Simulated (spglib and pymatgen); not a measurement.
An unreduced description of a crystal follows.

```
CELL_PARAMETERS angstrom
      3.68901    10.42491     0.00000
      3.68901     0.00000    12.11657
      3.68901    10.42491   -12.11657
ATOMIC_POSITIONS crystal
  Co 0.97259 0.61924 0.55628
  Co 0.61429 0.61924 0.41458
  Co 0.65499 0.41594 0.07718
  Co 0.76709 0.99964 0.38138
  Co 0.47919 0.78604 0.88288
  Co 0.28869 0.23884 0.62058
  Co 0.30469 0.11924 0.22418
  Co 0.98899 0.78604 0.87308
  Co 0.16279 0.61924 0.86608
  Co 0.83069 0.11924 0.19818
  Co 0.52109 0.61924 0.00778
  Co 0.84669 0.99964 0.80178
  Co 0.48039 0.82254 0.34518
  Co 0.14639 0.45244 0.54928
  Co 0.36829 0.23884 0.04098
  Co 0.65619 0.45244 0.53948
  Co 0.29359 0.41594 0.93858
  Co 0.84179 0.82254 0.48378
  P  0.01859 0.96574 0.16378
  P  0.08229 0.42934 0.13648
  P  0.70009 0.61924 0.82878
  P  0.73079 0.96574 0.95158
  P  0.05309 0.80914 0.28588
  P  0.81269 0.42934 0.90608
  P  0.40459 0.27274 0.47078
  P  0.11679 0.27274 0.25858
  P  0.43529 0.61924 0.59358
  P  0.16029 0.61924 0.36858
  P  0.97509 0.61924 0.05378
  P  0.32269 0.80914 0.51628
  Y  0.38889 0.93664 0.82258
  Y  0.83899 0.11924 0.68988
  Y  0.65849 0.30184 0.18778
  Y  0.47689 0.93664 0.23458
  Y  0.74649 0.30184 0.59978
  Y  0.29639 0.11924 0.73248
```

Reduce this cell to its standard setting and name the space group.

Orthorhombic, point group mmm, Pearson symbol oP36; the primitive cell holds 36 atoms. Sites, in one of the equivalent choices of origin:

Space group Pmmn, origin choice 1 (No. 59); a = 3.689 Å, b = 10.425 Å, c = 12.117 Å, α = β = γ = 90.00°

```tsv
atom	site	symmetry	x	y	z
Y	2b	mm2	0.5000	0.0000	0.4787
Y	4e	m..	0.5000	0.1826	0.2060
Co	2a	mm2	0.0000	0.0000	0.8451
Co	2a	mm2	0.0000	0.0000	0.2966
Co	2b	mm2	0.5000	0.0000	0.0130
Co	4e	m..	0.0000	0.1668	0.0049
Co	4e	m..	0.0000	0.2033	0.5693
Co	4e	m..	0.0000	0.3804	0.2898
P	2a	mm2	0.0000	0.0000	0.1176
P	2a	mm2	0.0000	0.0000	0.6574
P	4e	m..	0.0000	0.1899	0.3848
P	4e	m..	0.0000	0.3465	0.1061
```

Coordinates from mp-1203265 of the Materials Project (computed, not measured). Worked out with spglib and pymatgen to 0.01 Å.
